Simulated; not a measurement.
PBE against PBE0 for HfF2(CH3)2, multiplicity 1. Each level is taken at its own relaxed geometries (where no basis is named, def2-TZVP with def2 ECPs; DFT functionals carry a dispersion term only where D3 is named).

The structure compared is the lowest at PBE0 among those that both levels reach and that pass the checks made (modes over 15 cm⁻¹, clear bonding, no singlet with degenerate open orbitals and, where defined, T1 under 0.022 for singlets or 0.03 for open shells and <S²> within 0.1 of the pure value). Its geometry at PBE0:

```xyz
11

Hf     0.6860     0.0000     0.6203
F      0.3639     0.0000     2.4982
F      2.5213     0.0000     0.1085
C     -0.3070     1.7589    -0.2773
H     -0.1972     1.7574    -1.3685
H     -1.3812     1.7585    -0.0562
H      0.0996     2.7086     0.0886
C     -0.3070    -1.7589    -0.2773
H     -0.1972    -1.7574    -1.3685
H      0.0996    -2.7086     0.0886
H     -1.3812    -1.7585    -0.0562
```
Charge 0, spin multiplicity 1.

```tsv
quantity	PBE	PBE0	PBE − PBE0
mean C–H bond (Å)	1.104	1.097	+0.007
mean C–Hf bond (Å)	2.218	2.210	+0.008
mean F–Hf bond (Å)	1.919	1.905	+0.013
highest mode (cm⁻¹)	3022	3102	-80
harmonic zero-point energy (kcal/mol)	43.94	45.16	-1.23
```

The ab initio and DFT runs are restricted. Only some starts were tried; other isomers or loose complexes may lie lower. Modes are matched by rank, not by symmetry. 

PBE0 is itself an approximate functional, so these are differences between two approximations. Differences are taken before rounding.
Like structures have the same bonds, angles within 12° and torsions within 30°; open shells and d-metal species must also agree within 0.045 Å and 12 % in the top mode, and such a diatomic may not be both longer by over 0.015 Å and stiffer by over 3 % at one level, to screen out the grossest mismatches of electronic state.
Spin–orbit coupling is left out, which matters for heavy atoms.
Bonds are judged by distance (1.2 times the sum of covalent radii, 1.32 for bridging hydrogen, 1.5 where pieces are held stiffly; atoms across a flat four-ring of two O, N, S or halogen bridges, and doubly bridged s-block atoms, are not joined).
